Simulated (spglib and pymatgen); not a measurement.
# GdMoBrO$_{4}$: a form to analyse

Input:

```cif
data_Br4Gd4Mo4O16
_chemical_formula_sum 'Gd4 Mo4 Br4 O16'
_space_group_name_H-M_alt 'P 1'
_space_group_IT_number 1
_cell_length_a 6.97585
_cell_length_b 7.37873
_cell_length_c 11.20958
_cell_angle_alpha 106.301
_cell_angle_beta 107.118
_cell_angle_gamma 92.333
loop_
_space_group_symop_operation_xyz
  'x, y, z'
loop_
_atom_site_label
_atom_site_type_symbol
_atom_site_fract_x
_atom_site_fract_y
_atom_site_fract_z
_atom_site_occupancy
Gd1 Gd 0.64200 0.12360 0.73010 1
Gd2 Gd 0.35800 0.87640 0.26990 1
Gd3 Gd 0.39490 0.64730 0.76930 1
Gd4 Gd 0.60510 0.35270 0.23070 1
Mo1 Mo 0.73610 0.81570 0.13410 1
Mo2 Mo 0.26390 0.18430 0.86590 1
Mo3 Mo 0.77470 0.59100 0.63090 1
Mo4 Mo 0.22530 0.40900 0.36910 1
Br1 Br 0.25810 0.98210 0.51640 1
Br2 Br 0.74190 0.01790 0.48360 1
Br3 Br 0.19710 0.71690 0.98150 1
Br4 Br 0.80290 0.28310 0.01850 1
O1 O 0.67350 0.72790 0.96070 1
O2 O 0.32650 0.27210 0.03930 1
O3 O 0.00330 0.86540 0.20690 1
O4 O 0.99670 0.13460 0.79310 1
O5 O 0.62560 0.65460 0.20050 1
O6 O 0.37440 0.34540 0.79950 1
O7 O 0.38900 0.97660 0.81810 1
O8 O 0.61100 0.02340 0.18190 1
O9 O 0.04210 0.63720 0.67730 1
O10 O 0.95790 0.36280 0.32270 1
O11 O 0.69890 0.42290 0.70320 1
O12 O 0.30110 0.57710 0.29680 1
O13 O 0.67830 0.50580 0.45590 1
O14 O 0.32170 0.49420 0.54410 1
O15 O 0.65990 0.79740 0.70060 1
O16 O 0.34010 0.20260 0.29940 1
```

Task: Find the space group, the conventional cell and the occupied Wyckoff positions.

Result: Triclinic, point group -1, Pearson symbol aP28; the primitive cell holds 28 atoms. Sites, in one of the equivalent choices of origin:

Space group P-1 (No. 2); a = 6.976 Å, b = 7.379 Å, c = 11.210 Å, α = 106.30°, β = 107.12°, γ = 92.33°

```tsv
atom	site	symmetry	x	y	z
Gd	2i	1	0.6420	0.1236	0.7301
Gd	2i	1	0.6051	0.3527	0.2307
Mo	2i	1	0.2639	0.1843	0.8659
Mo	2i	1	0.2253	0.4090	0.3691
Br	2i	1	0.7419	0.0179	0.4836
Br	2i	1	0.8029	0.2831	0.0185
O	2i	1	0.3265	0.2721	0.0393
O	2i	1	0.0033	0.8654	0.2069
O	2i	1	0.6256	0.6546	0.2005
O	2i	1	0.6110	0.0234	0.1819
O	2i	1	0.0421	0.6372	0.6773
O	2i	1	0.3011	0.5771	0.2968
O	2i	1	0.3217	0.4942	0.5441
O	2i	1	0.3401	0.2026	0.2994
```

Structure: Materials Project mp-1193134, relaxed with DFT. Analysis: spglib and pymatgen, 0.01 Å.
